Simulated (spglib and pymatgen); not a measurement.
## K₃CoF₆: one structure

K₃CoF₆: cubic, a = 8.5533 Å, b = 8.5533 Å, c = 8.5533 Å, α = 90.00°, β = 90.00°, γ = 90.00°.

Question: Give the spacings of the planes (1 0 -1) and (031) and the angle between them.

Answer: d(1 0 -1) = 6.048 Å, d(031) = 2.705 Å, angle between normals 102.9°; both lie in the zone [3 -1 3].

Question: Compute d for (232) and (0 -1 1) and their interplanar angle.

Answer: d(232) = 2.074 Å, d(0 -1 1) = 6.048 Å, angle between normals 99.9°; both lie in the zone [5 -2 -2].

Question: Give the spacings of the planes (-1 1 0) and (1 -2 2) and the angle between them.

Answer: d(-1 1 0) = 6.048 Å, d(1 -2 2) = 2.851 Å, angle between normals 135.0°; both lie in the zone [221].

Structure: Materials Project mp-1111145, relaxed with DFT. Worked out with spglib and pymatgen to 0.01 Å.
